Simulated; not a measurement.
**Nanostructures of AlN (wurtzite): hybrid gap against semilocal gap**

Plane waves, PAW; PBE and HSE06 on the PBE geometry and mesh.

Films, wires, ribbons, tubes and dots with vacuum; gaps on the k-mesh of each run; no spin-orbit coupling. All 5 runs at hand. Cells whose bonds changed on relaxing are not counted.

```csv
cut as,PBE gap g (eV),HSE06 gap (eV),fit,residual
"(10-10) film, 2 layers, bare",2.56,3.72,3.73,-0.01
"(10-10) film, 4 layers, bare",2.64,3.82,3.82,0.00
"(11-20) film, 4 layers, bare",2.76,3.98,3.96,0.02
"(11-20) film, 6 layers, bare",2.96,4.18,4.19,-0.01
```

Least squares on these 4 rows with a + b·g gives a = 0.7801, b = 1.152; the standard error (residuals over rows less coefficients) is 0.017 eV.

**Question.** One run of the series is withheld: (11-20) film, 2 layers, bare, PBE gap g (eV) 3.07. What does the fit predict for it, and what does the run give?

**Answer.** The fit gives 4.32 eV; the run gives 4.31 eV. The fit is high by 0.01 eV, a miss in the last digit. The row lies beyond the fitted range.
